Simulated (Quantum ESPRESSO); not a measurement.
## Ca3AsCl3 (changed cell): field gradients at the nuclei

```yaml
crystal:
  lattice:
    - [5.81373, 0.00000, 0.00000]
    - [0.00000, 5.81373, 0.00000]
    - [0.00000, 0.00000, 5.64105]
  atoms:
    - { symbol: Ca, position: [0.50000, 0.00000, 0.00000] }
    - { symbol: Ca, position: [0.00000, 0.50000, 0.00000] }
    - { symbol: Ca, position: [0.00000, 0.00000, 0.50000] }
    - { symbol: As, position: [0.00000, 0.00000, 0.00000] }
    - { symbol: Cl, position: [0.50000, 0.00000, 0.50000] }
    - { symbol: Cl, position: [0.00000, 0.50000, 0.50000] }
    - { symbol: Cl, position: [0.50000, 0.50000, 0.00000] }
```
The cell was made here from a computed Materials Project entry: strained by -2 % along the cube axis and by +1 % across it, atoms relaxed (PBE without dispersion, pw.x of a modified build of Quantum ESPRESSO, symmetry kept). The parent is Ca3AsCl3 in Pm-3m; whether this form has been observed was not checked. Stability against distortions was not tested.

Principal values are ordered |Vxx| ≤ |Vyy| ≤ |Vzz|, η = (Vxx − Vyy)/Vzz, and C_Q = eQVzz/h is given by its size. Cores are frozen. Against all-electron runs on small test molecules, this scheme's |Vzz| missed by −8 % on As, −3 to −9 % on Cl. Ca had no test against all-electron runs.

Quadrupole moments taken as inputs (sizes, barn, from the tables of PySCF and pymatgen): ⁴³Ca 0.0408, ⁷⁵As 0.314, ³⁵Cl 0.0817.

**Question.** What do the calculations give at each independent site (field gradients by the PAW reconstruction of the field gradient on a scalar-relativistic PBE ground state (Quantum ESPRESSO, JTH datasets), 25 Ha, k-mesh 4×4×4 through Γ)?

**Answer.** 
```csv
site,site symmetry,Vzz (10²¹ V/m²),η_Q,∣C_Q∣ (MHz)
"Ca1 (atoms 1, 2)",mmm,-4.41,0.25,4.35 (⁴³Ca)
Ca2 (atom 3),4/mmm,-6.18,0.00,6.10 (⁴³Ca)
As (atom 4),4/mmm,-2.45,0.00,18.6 (⁷⁵As)
"Cl1 (atoms 5, 6)",mmm,-5.72,0.05,11.3 (³⁵Cl)
Cl2 (atom 7),4/mmm,-6.16,0.00,12.2 (³⁵Cl)
```
